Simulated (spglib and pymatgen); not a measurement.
Space group Pa-3 (No. 205); a = b = c = 6.521 Å, α = β = γ = 90.00°

```
atom  site  symmetry       x       y       z
----  ----  --------  ------  ------  ------
Sb      8c       .3.  0.3738  0.3738  0.3738
Pd      4a      .-3.  0.0000  0.0000  0.0000
```

**Question.** Which reflections appear in the electron diffraction pattern down [111]?

**Answer.** one of each Friedel pair, out to 0.75 1/Å (kinematic intensities, thin crystal, no double diffraction; above 0.5 % of the strongest):

| hkl | g (1/Å) | d (Å) | I (%) |
|---|---|---|---|
| 2 -1 -1 | 0.376 | 2.662 | 61 |
| 1 1 -2 | 0.376 | 2.662 | 61 |
| 1 -2 1 | 0.376 | 2.662 | 61 |
| 2 0 -2 | 0.434 | 2.306 | 38 |
| 2 -2 0 | 0.434 | 2.306 | 38 |
| 0 2 -2 | 0.434 | 2.306 | 38 |
| 3 -1 -2 | 0.574 | 1.743 | 30 |
| 3 -2 -1 | 0.574 | 1.743 | 27 |
| 2 1 -3 | 0.574 | 1.743 | 27 |
| 2 -3 1 | 0.574 | 1.743 | 30 |
| 1 2 -3 | 0.574 | 1.743 | 30 |
| 1 -3 2 | 0.574 | 1.743 | 27 |
| 4 -2 -2 | 0.751 | 1.331 | 14 |
| 2 2 -4 | 0.751 | 1.331 | 14 |
| 2 -4 2 | 0.751 | 1.331 | 14 |

Structure: Materials Project mp-1356, relaxed with DFT. (spglib and pymatgen; tolerance 0.01 Å.)
